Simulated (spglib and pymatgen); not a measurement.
Space group P6₃/mcm (No. 193); a = b = 8.815 Å, c = 5.955 Å, α = β = 90.00°, γ = 120.00°

| atom | site | symmetry | x | y | z |
|---|---|---|---|---|---|
| Zr | 6g | m2m | 0.2804 | 0.2804 | 0.7500 |
| Zr | 4d | 3.2 | 0.3333 | 0.6667 | 0.0000 |
| Sb | 2b | -3.m | 0.0000 | 0.0000 | 0.0000 |
| Sb | 6g | m2m | 0.3900 | 0.3900 | 0.2500 |

### Question
How many optical modes are there at Γ, of which symmetry, and which show in IR and Raman spectra?

### Answer
Point group 6/mmm, 18 atoms in the primitive cell, 54 modes. Γ = 2A1g + 3A2g + B1g + 2B2g + 3E1g + 5E2g + 4A2u + 4B1u + 2B2u + 6E1u + 4E2u. Acoustic: A2u + E1u. IR active: 3A2u + 5E1u. Raman active: 2A1g + 3E1g + 5E2g. Silent: 3A2g + B1g + 2B2g + 4B1u + 2B2u + 4E2u. (Labels as in phonopy's character tables, standard setting.)

The structure is the DFT-relaxed one (GGA, GGA+U or r2SCAN) of Materials Project entry mp-570196. Analysis: spglib and pymatgen, 0.01 Å.
